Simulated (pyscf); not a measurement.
9 group-13 steps of one kind (four-centre exchange, closed-shell): reaction energy in kcal/mol, from the separated reactants or the lowest minimum found. Single points on ωB97X-D3(BJ)/def2-SVP structures (PySCF, gas phase). Functionals in def2-TZVP; the last column is ωB97M-D3(BJ)/def2-TZVP. Rows were drawn at random from the steps of this kind and element class whose saddle was verified and whose references are stable.

```
step                                                                 PBE  r²SCAN  M06-2X  ωB97M-D3(BJ)
-----------------------------------------------------------------  -----  ------  ------  ------------
`[GaH2][AsH2]` + `[AsH3]` → `[AsH2][GaH][AsH2]` + `[H][H]`         -11.5   -12.0   -13.4          -9.4
`[NH2][BH][SiH3]` + `[H][H]` → `[BH2][NH2]` + `[SiH4]`              -6.9    -7.8    -8.9         -10.0
`[OH][SiH3]` + `[OH][BH][OH]` -> `[OH][B]([OH])[OH]` + `[SiH4]`    -10.3   -10.6   -10.0         -10.0
`[CH3][InH][CH3]` + `[FH]` → `[CH4]` + `[CH3][InH][F]`             -29.7   -30.9   -29.5         -28.6
`[NH2][B]([NH2])[Cl]` + `[OH2]` → `[NH2][B]([NH2])[OH]` + `[ClH]`   -2.2    -3.0    -4.1          -3.3
`[CH3][In]` [singlet] + `[ClH]` -> `[Cl][In]` [singlet] + `[CH4]`  -55.7   -57.4   -57.5         -55.2
`[CH3][B]([CH3])[CH3]` + `[H][H]` → `[CH4]` + `[CH3][BH][CH3]`      -4.8    -4.1    -4.1          -4.7
`[NH2][GaH][Cl]` + `[ClH]` → `[NH2][Ga]([Cl])[Cl]` + `[H][H]`      -20.3   -22.6   -25.7         -20.7
`[O]=[B][SiH3]` + `[H][H]` → `[BH]=[O]` + `[SiH4]`                  -1.6    -2.1    -3.2          -4.2
```

Differences from the last column (kcal/mol): PBE: mean +0.3, median -0.1, mean size 1.2, lower in 5 of 9; r²SCAN: mean -0.5, median -0.6, mean size 1.6, lower in 5 of 9; M06-2X: mean -1.2, median -0.8, mean size 1.7, lower in 5 of 9. PBE is closest for row 7 (0.1 kcal/mol apart) and farthest for row 2 (3.0 kcal/mol). PBE, r²SCAN and M06-2X carry no added dispersion term. The last column is a level with limits of its own. Elements up to Kr have no core potential and no relativistic terms here. Elements past Kr carry the def2 core potentials, without spin-orbit coupling.
